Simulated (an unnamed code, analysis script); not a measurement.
# MnI2: anisotropy, cost against accuracy, part 2 of 2

Which way do the moments of MnI2 point, and how firm is the answer?

unnamed code; PBE with U = 4 eV on Mn d, PAW set soft_2.

So far, largest orbital moment of the d or f shell (μB): step 3 (moments along [001], mesh 4×4×2) 0.0205; step 4 (direction [100]) 0.0203; step 5 (direction [120]) 0.0203.

The database entry behind the starting cell has ideal inner coordinates that were not refined, so it need not match the best structure at ambient conditions.

## 8. Other settings

Level of this step: unnamed-code DFT, a run of the session with changed settings; PBE+U, PAW default (unnamed code).

A test of how the program answers to a changed input.

Contents of input.yaml:

```yaml
crystal:
  lattice:
    - [4.16, 0.0, 0.0]
    - [-2.08, 3.6026656797, 0.0]
    - [0.0, 0.0, 6.82]
  atoms:
    - { symbol: Mn, position: [0.0, 0.0, 0.0], spin: 4.65, spin_axis: [0.0, 0.0, 1.0] }
    - { symbol: I, position: [0.3333333333, 0.6666666667, 0.25] }
    - { symbol: I, position: [0.6666666667, 0.3333333333, 0.75] }
kpoints:
  mp_grid: { grid: [4, 4, 2] }
hamiltonian:
  xc: pbe
  hubbard: { sites: [{ species: Mn, l: d, u_eff: 4.0 }] }
scf:
  occupations: { method: fermi_dirac, width: 0.05 }
  max_iter: 120
  convergence: { dr2_threshold: 1.0e-08 }
  mixing: { preconditioner: resta }
basis:
  ecutwfc: 550.0
magnetization:
  noncollinear: true
  spin_orbit: true
output:
  hubbard: { sites: [{ species: Mn, l: d }] }
```

Run with:

```console
$ dft run input.yaml --threads 1 --pin off --max-ram 2048MiB --backend cpu --events-out ev --progress --plain --runs-dir out
```

Numbers of over 12 decimals in the logs are rounded to 6 here.

What it wrote:

```text
[...]
Crystal: 3 atoms, lattice volume = 102.212 Å³
Basis set: ecut = 550 eV, 2973 PW (Γ)
Bands: 60, of which v1, the nominal top of the filled ones, is band 49 counted from 1 (48 counted from 0)
Symmetry: 6 space group operations + 6 with time reversal
[...]
k-points: 8 of 32
Projection manifold: j_resolved (fully-relativistic pseudo-atomic orbitals)
[...]
Starting moments: Σ|m| = 4.65 μB on 1 of 3 sites
[...]
SCF iter   1: F=—  HF=-18933.546995 eV  |F-HF|=—  |Δ(HF+E_count)|=         —  Δρ=1.51e-1  dr2=3.73e1  dr2_m=1.37e0  ethr=3.10e-3  |M|=3.62e0 ∫|m|=3.63e0 μB  |m|>n=0.0e0 m-floor=0.0e0 τ_xc=1.8e-15 mc-row=0.0e0  β_m=0.30  ⟨swp⟩=11.1  Hψ=2641  notcnv=0  defer=3
[...]
SCF iter  14: F=-18931.521235 eV  HF=-18931.521235 eV  |F-HF|=3.66e-9  |Δ(HF+E_count)|=   5.94e-8  Δρ=9.94e-7  dr2=1.68e-9  dr2_m=1.89e-10  ethr=1.31e-11  |M|=5.00e0 ∫|m|=5.00e0 μB  |m|>n=0.0e0 m-floor=0.0e0 τ_xc=4.1e-3 mc-row=0.0e0  ⟨swp⟩=3.4  Hψ=1279  notcnv=0
SCF 1 converged in 14 iterations: F = -18931.521235 eV  dr2 = 1.68e-9
[...]
SCF converged after 14 iterations
Magnetization: |M| = 4.9970 μB,  M = (+0.0000, -0.0000, +4.9970) μB
Absolute magnetization: 5.0005 μB (∫|m|, with the PAW one-centre terms)
  site 0: m = (+0.0000, +0.0000, +4.6510) μB, |m| = 4.6510 μB  (R = 1.21 Å)
  site 1: m = (+0.0000, -0.0000, +0.0431) μB, |m| = 0.0431 μB  (R = 1.21 Å)
  site 2: m = (+0.0000, +0.0000, +0.0431) μB, |m| = 0.0431 μB  (R = 1.21 Å)
Free energy (F): -18931.521235 eV
[...]
Internal energy: -18931.521235 eV  (E = F + TS)
E sigma→0 (E₀):  -18931.521235 eV
Fermi energy:    7.711563 eV
[...]
--- Hubbard shell moments (per corrected site; Tr N, ν in electrons; μ in μ_B) ---
[...]
--- Band table (eV; the first three rows and the last of 8) ---
  k-point 0: bands = [... 45 lower, 6.1747, 6.1761, 6.1958, 6.3871, 9.1579, 9.3355, 9.3875, 9.3958, ... 7 higher]
  k-point 1: bands = [... 45 lower, 5.8696, 5.9577, 6.0347, 6.5548, 9.3443, 9.3825, 9.3871, 9.8187, ... 7 higher]
  k-point 2: bands = [... 45 lower, 5.3188, 5.4910, 6.0501, 6.2192, 9.1809, 9.6532, 9.6791, 9.7736, ... 7 higher]
  k-point 7: bands = [... 45 lower, 4.9581, 5.1554, 5.6194, 5.8896, 9.5032, 9.5318, 9.6159, 9.8928, ... 7 higher]
Occupation matrices written to <dir>
[...]
Mn0 d_3D: site group D3d (-3m)
[...]
```

It took 82 s on 1 thread of Arm Neoverse N1, shared host; peak memory 0.72 GiB.

Against the run that it repeats: scf.mixing.preconditioner to "resta".

The net spin moment of the cell is 5.00 μB, against 5.00 μB in the run that it repeats (step 3), and the free energy stays within 0.001 meV an atom.

## 9. Side runs that gave no result

| changed | outcome |
| --- | --- |
| magnetization | cut off at the time limit |
| crystal.atoms[0].position | cut off at the time limit |

## 10. Levels side by side

Directions (Cartesian, up to a sign that does not matter): [001] = (0, 0, 1); [100] = (1, 0, 0); [120] = (0, 1, 0); 45 degrees from [001] = (0.707, 0, 0.707).

Energies by direction:

```tsv
method	basis	mesh	smearing (eV)	E [001] (meV/cell)	E [100] (meV/cell)	E [120] (meV/cell)	E 45 degrees from [001] (meV/cell)	cost of the runs that converged (core minutes)
self-consistent	PAW	4x4x2	0.05	0	-0.0248	-0.0248	-0.0129	7.896
self-consistent	PAW	5x5x3	0.05	0	0.0215	0.0215	0.0104	13.07
self-consistent, locally_collinear	PAW	5x5x3	0.05	0	0.0187	0.0186	0.009	13.72
```

Atoms are numbered from 1 in the order of the input (the log counts from 0); those that repeat these sizes, with either sign, are left out. Spin and orbital moments of the d and f shells:

```tsv
method	basis	mesh	direction	atom	shell spin along it (μB)	orbital moment along it (μB)
self-consistent	PAW	4x4x2	[001]	Mn no. 1	4.736	0.0205
self-consistent	PAW	4x4x2	[100]	Mn no. 1	4.735	0.0203
self-consistent	PAW	4x4x2	[120]	Mn no. 1	4.735	0.0203
self-consistent	PAW	4x4x2	45 degrees from [001]	Mn no. 1	4.735	0.0204
self-consistent	PAW	5x5x3	[001]	Mn no. 1	4.736	0.0205
self-consistent	PAW	5x5x3	[100]	Mn no. 1	4.736	0.0203
self-consistent	PAW	5x5x3	[120]	Mn no. 1	4.736	0.0203
self-consistent	PAW	5x5x3	45 degrees from [001]	Mn no. 1	4.736	0.0204
self-consistent, locally_collinear	PAW	5x5x3	[001]	Mn no. 1	4.736	0.0205
self-consistent, locally_collinear	PAW	5x5x3	[100]	Mn no. 1	4.736	0.0203
self-consistent, locally_collinear	PAW	5x5x3	[120]	Mn no. 1	4.736	0.0203
self-consistent, locally_collinear	PAW	5x5x3	45 degrees from [001]	Mn no. 1	4.736	0.0204
```

## 11. Outcome

| Property | Result |
| --- | --- |
| easy direction among those tried, spin–orbit part | not resolved |
| lowest direction with point dipoles added | [100] and [120] |
| hardest less easiest direction, mesh 5x5x3 | 0.0215 meV a cell of 3 atoms |
| orbital moment of Mn no. 1 along its axis, moments [001] | 0.0205 μB |

The easy direction is not settled; the finest level favours [001], by 0.0215 meV a cell against the hardest one tried, on the mesh 5x5x3. With dipole terms, estimated below, «[100]» and «[120]» becomes the lowest. The levels disagree on the spin–orbit part's easy direction. E([100]) − E([001]) runs from -0.0248 to 0.0215 meV over the levels, while their cost spans 7.9 to 14 core minutes. On Mn no. 1 the orbital moment's part along the typed axis, for moments [001], is parallel to the spin, 0.43 % of it. Under a U each direction can settle in its own orbital filling, and a small difference of fillings would enter these energies unseen. Magnetic dipole terms are not in these energies. Point dipoles of the size of the site spins, for a spherical sample, add -0.062 meV for «[100]», -0.062 meV for «[120]» and -0.031 meV for «45 degrees from [001]» against «[001]», which makes «[100]» and «[120]» the lowest. All of this holds for the ferromagnetic order, the only one run; whether the real compound orders so, or at all, is not tested, and the easy axis hangs on it.

[Logs and program files are shortened in this print: banners, set-up blocks, solver, clock and traceback lines can be left out without a mark of their own.]

[Logs are printed without paths, hosts, clocks, repeated set-up lines and the standing remarks that a program may print on its own settings, such as how far it seeks lower states.]

[Hosts, paths, dates, database ids (printed as entryN), source tags and the programs' standing remarks are cut or masked in the printed files.]
